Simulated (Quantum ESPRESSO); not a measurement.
Field gradients of KSc(WO₄)₂ from a PBE PAW density (pw.x of a modified build of Quantum ESPRESSO, JTH datasets) with the all-electron reconstruction of Petrilli and co-workers. The input of pw.x:

```
&CONTROL
  calculation = 'scf'
  prefix = 'x'
  pseudo_dir = './pseudo'
  outdir = './out'
  tprnfor = .true.
/
&SYSTEM
  ibrav = 0
  nat = 12
  ntyp = 4
  ecutwfc = 45
  ecutrho = 180
  occupations = 'fixed'
  nbnd = 52
/
&ELECTRONS
  conv_thr = 1e-11
/
ATOMIC_SPECIES
K 39.098 K.GGA_PBE-JTH.UPF
Sc 44.956 Sc.GGA_PBE-JTH.UPF
W 183.840 W.GGA_PBE-JTH.UPF
O 15.999 O.GGA_PBE-JTH.UPF
CELL_PARAMETERS angstrom
    5.933440098800     0.000000000000     0.000000000000
   -2.966720049400     5.138509857394     0.000000000000
    0.000000000000     0.000000000000     7.763860000000
ATOMIC_POSITIONS crystal
K      0.000000000000     0.000000000000     0.000000000000
Sc     0.000000000000     0.000000000000     0.500000000000
W      0.333333333333     0.666666666667     0.265740000000
W      0.666666666667     0.333333333333     0.734260000000
O      0.164420000000     0.835580000000     0.339140000000
O      0.835580000000     0.164420000000     0.660860000000
O      0.164420000000     0.328840000000     0.339140000000
O      0.835580000000     0.671160000000     0.660860000000
O      0.671160000000     0.835580000000     0.339140000000
O      0.328840000000     0.164420000000     0.660860000000
O      0.333333333333     0.666666666667     0.036630000000
O      0.666666666667     0.333333333333     0.963370000000
K_POINTS automatic
5 5 3 0 0 0
```
The cell comes from the Materials Project (a computed structure). It is KSc(WO4)2 in P-3m1; whether this form has been observed was not checked. Stability against distortions was not tested. Forces on the atoms reach 1.22 eV/Å at this level. The run has no spin polarisation.

Vzz is the sum of three terms, each taken along its main axis: the smooth valence density, the ions (nucleus and frozen core) with the augmentation charges of all other spheres, and the all-electron minus smooth density in the atom's own sphere. The split hangs on the datasets.  Cores are frozen. Against all-electron runs on small test molecules, this scheme's |Vzz| missed by +10 % on K, −11 % on Sc, −2 to +6 % on O. W had no test against all-electron runs. Spin–orbit coupling is left out, a limit on W.

| site | smooth valence density | ions and other spheres | own sphere | Vzz (a.u.) |
|---|---|---|---|---|
| K (atom 1) | -0.125 | 0.117 | ___ | ___ |
| Sc (atom 2) | -0.025 | 0.025 | ___ | ___ |
| W (atoms 3, 4) | -0.003 | -0.010 | ___ | ___ |
| O1 (atoms 5, 6, 7, 8, 9, 10) | -0.561 | 0.659 | ___ | ___ |
| O2 (atoms 11, 12) | -0.372 | 0.417 | ___ | ___ |

Question: Complete the blanks.

Answer: 
- K (atom 1), own sphere: -0.101
- K (atom 1), Vzz (a.u.): -0.109
- Sc (atom 2), own sphere: -0.066
- Sc (atom 2), Vzz (a.u.): -0.066
- W (atoms 3, 4), own sphere: 0.642
- W (atoms 3, 4), Vzz (a.u.): 0.630
- O1 (atoms 5, 6, 7, 8, 9, 10), own sphere: 0.200
- O1 (atoms 5, 6, 7, 8, 9, 10), Vzz (a.u.): 0.298
- O2 (atoms 11, 12), own sphere: -0.002
- O2 (atoms 11, 12), Vzz (a.u.): 0.043
